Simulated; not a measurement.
Unnamed-code run on Ti₃AlN₂ (P1, 12 atoms in the cell): self-consistent single point.

Computed with PBE (plane waves, PAW; the unnamed code).

```yaml
crystal:
  lattice:
    - [2.94740, 0.00000, 0.00000]
    - [-1.47370, 2.55253, 0.00000]
    - [0.00000, 0.00000, 16.98096]
  atoms:
    - { symbol: Ti, position: [0.01226, 0.00740, 0.00154] }
    - { symbol: Ti, position: [0.00103, 0.99563, 0.50000] }
    - { symbol: Ti, position: [0.32323, 0.66052, 0.13388] }
    - { symbol: Ti, position: [0.66714, 0.32514, 0.63417] }
    - { symbol: Ti, position: [0.65553, 0.33928, 0.86544] }
    - { symbol: Ti, position: [0.34586, 0.67018, 0.36436] }
    - { symbol: Al, position: [0.99122, 0.99674, 0.25017] }
    - { symbol: Al, position: [0.99509, 0.99676, 0.75113] }
    - { symbol: N, position: [0.32844, 0.66836, 0.57299] }
    - { symbol: N, position: [0.67311, 0.34090, 0.07143] }
    - { symbol: N, position: [0.67980, 0.34185, 0.42622] }
    - { symbol: N, position: [0.32728, 0.65724, 0.92866] }
```

Reference input (self-consistent single point, DFT, PBE, plane waves, default PAW files): basis.ecutwfc = 420 eV; kpoints.mp_grid.grid = 7 7 2; hamiltonian.xc = pbe; hamiltonian.pseudopotentials = {kind: paw} (the program's default PAW files); scf.occupations.method = gaussian; scf.occupations.width = 0.272 eV. This run's input differs from it in these lines:

Input for the unnamed code:
```diff
@@ -20,3 +20,3 @@
 basis:
-  ecutwfc: 420.0
+  ecutwfc: 250.0
 kpoints:
```

The program printed (abridged):

```
SCF iter   1: F=—  HF=-17613.596661 eV  |F-HF|=—  |Δ(HF+E_count)|=         —  Δρ=3.31e-2  dr2=1.26e0  ethr=1.77e-3  ⟨swp⟩=4.2  Hψ=11403  notcnv=0
all-band conjugate gradients solve this SCF's bands
preconditioner: auto → Kerker (q_TF=auto, 2.610 Å⁻¹)
SCF iter   2: F=—  HF=-17613.274154 eV  |F-HF|=—  |Δ(HF+E_count)|=   3.23e-1  Δρ=1.36e-2  dr2=2.60e-1  ethr=1.29e-3  ⟨swp⟩=3.0  Hψ=6490  notcnv=0  defer=98
   [... lines left out ...]
SCF iter   5: F=—  HF=-17613.264794 eV  |F-HF|=—  |Δ(HF+E_count)|=   2.60e-4  Δρ=2.41e-4  dr2=4.80e-4  ethr=2.58e-6  ⟨swp⟩=1.9  Hψ=3108  notcnv=0  defer=98
SCF iter   6: F=—  HF=-17613.264744 eV  |F-HF|=—  |Δ(HF+E_count)|=   4.93e-5  Δρ=1.16e-4  dr2=2.01e-5  ethr=4.89e-7  ⟨swp⟩=2.0  Hψ=3420  notcnv=0  defer=98
SCF iter   7: F=—  HF=-17613.265187 eV  |F-HF|=—  |Δ(HF+E_count)|=   4.43e-4  Δρ=1.82e-5  dr2=7.21e-7  ethr=2.05e-8  ⟨swp⟩=2.0  Hψ=4347  notcnv=0  defer=98
SCF iter   8: F=-17613.265187 eV  HF=-17613.265187 eV  |F-HF|=3.42e-8  |Δ(HF+E_count)|=   7.39e-8  Δρ=4.50e-6  dr2=4.94e-8  ethr=1.02e-10  ⟨swp⟩=10.6  Hψ=11637  notcnv=0
SCF 1 converged in 8 iterations: F = -17613.265187 eV  dr2 = 4.94e-8
Free energy (F): -17613.265187 eV
Internal energy: -17613.101192 eV  (E = F + TS)
E sigma→0 (E₀):  -17613.183189 eV
Entropy (-TS):   -0.163995 eV (-13.666 meV/atom)
Fermi energy:    15.876305 eV
--- Forces (eV/Å), atoms counted from 1 ---
  atom   1  Ti    -0.30023975    -0.25217095    -0.60247974
  atom   2  Ti    -0.05020386     0.26261745    -0.20755176
  atom   3  Ti     0.34814475     0.33837297    -0.51447483
  atom   4  Ti    -0.32961978     0.27584855    -0.56387754
  atom   5  Ti     0.44026998    -0.34439264     1.30842931
  atom   6  Ti    -0.20998121     0.04963752     1.20037336
  atom   7  Al     0.15114029     0.05586388    -0.33408470
  atom   8  Al    -0.02298709     0.02185514    -0.32932849
   [... lines left out ...]
  atom  12  N     -0.17775931     0.56644336     0.46605287
--- Stress (GPa, compression-positive) ---
       14.023634       0.331904       0.021795
        0.331904      13.712998       0.271988
        0.021795       0.271989      32.530188
  P = ⅓ Tr σ = 20.0889 GPa (200.889 kbar)
  The stress holds the Pulay correction. Without it, at fixed plane waves, as pw.x and ABINIT print it: P = -41.5722 GPa
```

The run converged in 8 iterations. Against the reference run the free energy rises by 863 meV/atom, the pressure goes from 27.51 to 20.09 GPa and the largest force goes from 1.269 to 1.423 eV/Å.

The starting cell was generated: these elements placed on a structure prototype, without a prior relaxation; it need not be a known phase or ordering of this composition. Its atoms were displaced at random. Spin polarisation is off, so a magnetic state, if there is one, cannot be reached. Forces in this geometry exceed 1 eV/Å. The unnamed code's pressure includes its estimate of the finite-basis (Pulay) stress. Without the estimate this run gives -41.57 GPa. The cutoff lies below the one recommended for these files.
